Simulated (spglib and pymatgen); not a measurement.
Ba₃Er₄O₉ in R3

Space group R3, hexagonal axes (No. 146); a = b = 6.050 Å, c = 25.145 Å, α = β = 90.00°, γ = 120.00°

```tsv
atom	site	symmetry	x	y	z
Ba	3a	3.	0.0000	0.0000	0.9992
Ba	3a	3.	0.0000	0.0000	0.8355
Ba	3a	3.	0.0000	0.0000	0.4207
Er	3a	3.	0.0000	0.0000	0.5742
Er	3a	3.	0.0000	0.0000	0.1349
Er	3a	3.	0.0000	0.0000	0.2602
Er	3a	3.	0.0000	0.0000	0.6990
O	9b	1	0.1211	0.3470	0.3060
O	9b	1	0.1175	0.3218	0.1936
O	9b	1	0.3344	0.2187	0.0838
```

Task: Can this crystal be polar, piezoelectric or chiral, and how many independent tensor components has it?

Result: 
- Point group: 3
- Centre of inversion: no
- Chiral (Sohncke) group: yes
- Spontaneous polarisation: allowed, components z
- Dielectric tensor: 2 independent; non-zero ε11, ε22, ε33
- Piezoelectric tensor: 6 independent; non-zero d11, d12, d14, d15, d16, d21, d22, d24, d25, d26, d31, d32, d33
- Elastic tensor: 7 independent; non-zero C11, C12, C13, C14, C15, C22, C23, C24, C25, C33, C44, C46, C55, C56, C66

(Cartesian frame: a along x, b in the xy plane; Voigt indices.)

Coordinates from mp-14853 of the Materials Project (computed, not measured). By spglib and pymatgen, symprec 0.01 Å.
